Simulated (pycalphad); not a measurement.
Source of the numbers: pycalphad with the COST 507 light-alloy database (1999); pressure 1 atm. These are 1990s assessments: newer ones move some temperatures and phases. Amounts are mole fractions of atoms. Kinetics are ignored, which matters at the lower temperatures.

Problem. Give the equilibrium state of Mg-8.6Cu-0.95Al (at.%) at 400 K.

Solution. 
```
T = 400.00 K, P = 101325 Pa, N = 1 mol of atoms
G = -16139 J/mol, H = -61 J/mol, S = 40.20 J/(mol K)  (SER reference)
chemical potentials (J/mol): Mg -13466, Cu -41524, Al -40899
phase             fraction      x(Mg)      x(Cu)      x(Al)
HCP_A3              0.7574     1.0000   3.09e-07   1.11e-05
CUMG2               0.1987     0.6667     0.3333       none
LAVES_C15           0.0439     0.3334     0.4505     0.2162
```

Problem. Give the equilibrium state of Mg-8.6Cu-0.95Al (at.%) at 800 K.

Solution. LIQUID, fraction 0.681, with 12.6 Cu, 1.3 Al at.%; HCP_A3, fraction 0.319, with 0.04 Cu, 0.14 Al at.%.

Database names, with the compositions (at.%) that they take in these runs: CUMG2: Mg 67 Cu 33; LAVES_C15: Cu 45-47 Mg 33 Al 19-22. HCP_A3 is hcp. An entry "none" or "no" means that the model of the phase leaves that element out.
